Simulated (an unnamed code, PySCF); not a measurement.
Gas-phase reaction in SMILES: C[SiH2]CC(C)=O + 3 C (CH4) + [SiH4] (SiH4) -> C=O (CH2O) + 2 CC (C2H6) [ethane] + 2 C[SiH3] [methylsilane]
Structures are relaxed separately at B3LYP-D3(BJ)/def2-TZVP in the unnamed code, one conformer each, not searched for the lowest.

Wanted: bond separation energy (0 K, with B3LYP-D3(BJ) harmonic zero-point energies from PySCF), in eV. Cores are frozen in the correlated levels unless marked. No spin-orbit coupling. Non-relativistic. Basis-set limits of correlation are two-point, X^-3; Hartree-Fock from the larger set. [CCSD(T)-MP2]/basis is that difference in the basis named.

RI-MP2/CBS(cc-pV(T+d)Z,cc-pV(Q+d)Z)+[CCSD(T)-MP2]/cc-pV(T+d)Z (unnamed code) gives 1.10 eV.

Problem. Another calculation gave 1.12 eV. Which level was it?
A) SVWN5/def2-TZVPD (unnamed code)
B) revPBE/def2-TZVPD (unnamed code)
C) PBE-QIDH/def2-TZVPD (unnamed code)

Solution. C, PBE-QIDH/def2-TZVPD (unnamed code). The others give 1.00 (revPBE), 1.30 (SVWN5) eV.
